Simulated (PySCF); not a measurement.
Gas-phase reaction: 4 SiCl₃NH₂ = N + 5 Cl₂ + 2 SiH₂ClNH₂ + Si₂N

Method: PySCF energies (xtb for GFN2) plus ideal-gas RRHO corrections (1 bar). † marks an energy on the PBE0/def2-TZVP geometry and frequencies; other levels use their own. Open shells (unrestricted): N (multiplicity 4), Si₂N (multiplicity 2, electronic degeneracy 4); the rest are closed-shell singlets. GFN2 has no spin-polarisation term. Spin-orbit splitting is ignored; it lowers the true energy and changes the entropy of Si₂N. B3LYP is the form with VWN-RPA correlation. SiCl₃NH₂, SiH₂ClNH₂: computed as isolated molecules; such fragments, hydroxides, amides, oligomers or adducts are transient or little studied in the gas. The harmonic model lacks anharmonicity and excited electronic states, which grow with temperature; levels with a mode under 35 cm⁻¹ are left out. Internal rotation in SiCl₃NH₂, SiH₂ClNH₂ is treated as a harmonic vibration of one conformer, which makes the entropy rough.

| level | ΔE electronic, kJ | ΔH°(298 K), kJ | ΔS°(298 K), J/K | ΔG°(1600 K), kJ |
|---|---|---|---|---|
| B3LYP/def2-TZVP† | 2667 | 2609 | 676 | 1573 |
| BLYP/def2-TZVP† | 2544 | 2487 | 676 | 1450 |
| GFN2-xTB | 2502 | 2448 | 662 | 1432 |
| M06-2X/def2-TZVP† | 2833 | 2775 | 676 | 1738 |
| PBE/def2-SVP | 2774 | 2717 | 673 | 1684 |
| PBE/def2-TZVP† | 2717 | 2659 | 676 | 1622 |
| PBE0/def2-QZVP† | 2807 | 2749 | 676 | 1713 |
| PBE0/def2-SVP† | 2877 | 2820 | 676 | 1783 |
| PBE0/def2-TZVP | 2810 | 2753 | 676 | 1716 |
| ωB97X-V/def2-TZVP† | 2882 | 2824 | 676 | 1788 |
ΔH° is lowest at GFN2-xTB and highest at ωB97X-V/def2-TZVP†. No reference value is set beside these.
